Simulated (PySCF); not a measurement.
PySCF run on Se (P1, 3 atoms in the cell): self-consistent single point.

Computed with PBE, Gaussian basis gth-dzvp-molopt-sr, GTH pseudopotentials gth-pbe, FFT density fitting with multigrid run with PySCF.

The change in words: atoms moved at random. Reference geometry:
```xyz
3
Lattice="2.2103 -3.8284 0.0000 2.2103 3.8284 0.0000 0.0000 0.0000 5.0074" Properties=species:S:1:pos:R:3 pbc="T T T"
Se     0.4973     0.8614     3.3383
Se     3.4260     0.0000     0.0000
Se     0.4973    -0.8614     1.6691
```

Reference input (self-consistent single point, DFT PBE, Gaussian basis gth-dzvp-molopt-sr, GTH pseudopotentials gth-pbe, FFT density fitting with multigrid): cell.basis = gth-dzvp-molopt-sr; cell.pseudo = gth-pbe; cell.ke_cutoff = 50 Ha; make_kpts mesh = 6 6 5; mf.xc = pbe; smearing.sigma = 0.000367493 Ha; smearing.method = fermi; solver class = KRKS; density fitting = multigrid_numint; mf.conv_tol = 1e-08 Ha; mf.max_cycle = 100; mf.diis_start_cycle = 5. This run's input differs from it in these lines:

```diff
@@ -8,5 +8,5 @@
 cell.atom = '''
-Se     0.49732785      0.8613972     3.33828002
-Se      3.4260363              0              0
-Se     0.49732785     -0.8613972     1.66913998
+Se     0.52598941     0.85784824     3.35940797
+Se     3.42415309     -0.0137747     5.00545709
+Se     2.68089551     2.98435845     1.64997493
 '''
```

Output (repeated stretches shortened):

```
init E= -28.2934514082596
    sigma = 0.000367493  Optimized mu = 0.2026309223  entropy = -0
nelec by numeric integration = 17.999999999988315
    Total E(T) = -28.2796146440838  Free energy = -28.2796146440838  E0 = -28.2796146440838
cycle= 1 E= -28.2796146440838  delta_E= 0.0138  |g|= 1.04  |ddm|= 39.5
    sigma = 0.000367493  Optimized mu = 0.191545375861  entropy = -0
nelec by numeric integration = 17.999999999988
    Total E(T) = -28.2834981150391  Free energy = -28.2834981150391  E0 = -28.2834981150391
cycle= 2 E= -28.2834981150391  delta_E= -0.00388  |g|= 0.48  |ddm|=  1.7
   [... lines left out ...]
cycle= 9 E= -28.284659115402  delta_E= 1.38e-11  |g|= 0.000646  |ddm|= 0.00242
    sigma = 0.000367493  Optimized mu = 0.177764631834  entropy = -0
nelec by numeric integration = 17.999999999987633
    Total E(T) = -28.2846591162687  Free energy = -28.2846591162687  E0 = -28.2846591162687
cycle= 10 E= -28.2846591162687  delta_E= -8.67e-10  |g|= 5.44e-05  |ddm|= 0.00132
    sigma = 0.000367493  Optimized mu = 0.177764813487  entropy = -0
nelec by numeric integration = 17.999999999987633
    Total E(T) = -28.2846591162525  Free energy = -28.2846591162525  E0 = -28.2846591162525
Extra cycle  E= -28.2846591162525  delta_E= 1.62e-11  |g|= 0.000105  |ddm|= 0.000351
converged SCF energy = -28.2846591162525
electrons per cell = 18.000000
highest filled level = 0.160827 Ha, lowest empty level = 0.205514 Ha
```

The run converged in 10 iterations. Against the reference run the free energy goes up by 5.1 meV/atom and the gap on the mesh goes from 1.330 to 1.216 eV.

The starting cell has typed, rounded lattice constants, without a prior relaxation at this level. Its lattice was rescaled by a random factor within 2.5 % of one. For this run, on top of that: atoms moved at random. Values carry the incompleteness of an atom-centred basis.

Cost on one core of a shared machine: roughly 2 min.
